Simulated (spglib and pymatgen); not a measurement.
# Yb$_{2}$ZnSe$_{4}$ structure problem

A powder of Yb2ZnSe4 is cubic.

Simulated powder pattern, Cu Kα, λ = 1.54184 Å (kinematic, ideal powder, no thermal factors, no anomalous dispersion; the 18 strongest lines at most, above 1 %, up to 2θ = 90°):

| 2θ (°) | I/Imax (%) |
|---|---|
| 13.27 | 32 |
| 21.76 | 6.2 |
| 25.57 | 81 |
| 30.96 | 87 |
| 33.82 | 13 |
| 40.57 | 31 |
| 44.35 | 100 |
| 46.50 | 9.6 |
| 51.89 | 12 |
| 55.07 | 23 |
| 56.91 | 5.4 |
| 61.66 | 22 |
| 64.52 | 16 |
| 70.60 | 11 |
| 73.28 | 30 |
| 79.06 | 6.3 |
| 81.65 | 34 |
| 87.29 | 7.8 |

Index the lines and give the lattice centring and cell parameters.

With 1/d² = (h² + k² + l²)/a², the values of sin²θ stand in the ratios 3 : 8 : 11 : 16 : 19 : 27 : 32 : 35 : 43 : 48 : 51 : 59 : 64 : 75 : 80 : 91 : 96 : 107. Centring F, a = 11.5540 Å, b = 11.5540 Å, c = 11.5540 Å, α = 90.00°, β = 90.00°, γ = 90.00°. Lines: 13.27° (111), 21.76° (220), 25.57° (311), 30.96° (400), 33.82° (331), 40.57° (511)+(333), 44.35° (440), 46.50° (531), 51.89° (533), 55.07° (444), 56.91° (711)+(551), 61.66° (731)+(553), 64.52° (800), 70.60° (751)+(555), 73.28° (840), 79.06° (931), 81.65° (844), 87.29° (951)+(773). The structure behind the pattern has space group Fd-3m, origin choice 1 (No. 227); the lines alone need not fix it.

The structure is the DFT-relaxed one (GGA, GGA+U or r2SCAN) of Materials Project entry mp-1103525. Worked out with spglib and pymatgen to 0.01 Å.
